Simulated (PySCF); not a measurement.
Gas-phase reaction: 3 vinylsilane + 2 CH₃SiH₂ = 5 CH₃SiH + C₃H₈

Method: PySCF energies plus ideal-gas RRHO corrections (1 bar). † marks an energy on the PBE0/def2-TZVP geometry and frequencies; other levels use their own. CCSD(T) freezes the core. 6-31G* has spherical d functions here. Open shells (unrestricted): CH₃SiH₂ (multiplicity 2); the rest are closed-shell singlets. B3LYP is the form with VWN-RPA correlation. CH₃SiH₂, CH₃SiH: computed as isolated molecules; such fragments, hydroxides, amides, oligomers or adducts are transient or little studied in the gas. CCSD(T) isn't extrapolated to the basis-set limit; its ΔH°(298 K) is 356.2 kJ in def2-SVP and 370.4 kJ in def2-TZVPP. The harmonic model lacks anharmonicity and excited electronic states, which grow with temperature; levels with a mode under 35 cm⁻¹ are left out. Internal rotation in vinylsilane, CH₃SiH₂, CH₃SiH, C₃H₈ is treated as a harmonic vibration of one conformer, which makes the entropy rough.

```tsv
level	ΔE electronic, kJ	ΔH°(298 K), kJ	ΔS°(298 K), J/K	ΔG°(1200 K), kJ
B3LYP/6-31G*	308	339	172	148
BLYP/def2-TZVP†	333	363	179	161
CCSD(T)/def2-SVP†	326	356	179	154
CCSD(T)/def2-TZVPP†	340	370	179	168
HF/6-31G*	379	410	171	217
HF/def2-TZVP†	449	479	179	276
M06-2X/def2-TZVP†	327	357	179	155
PBE/def2-SVP	340	370	184	162
```
ΔH° is lowest at B3LYP/6-31G* and highest at HF/def2-TZVP†. No reference value is set beside these.
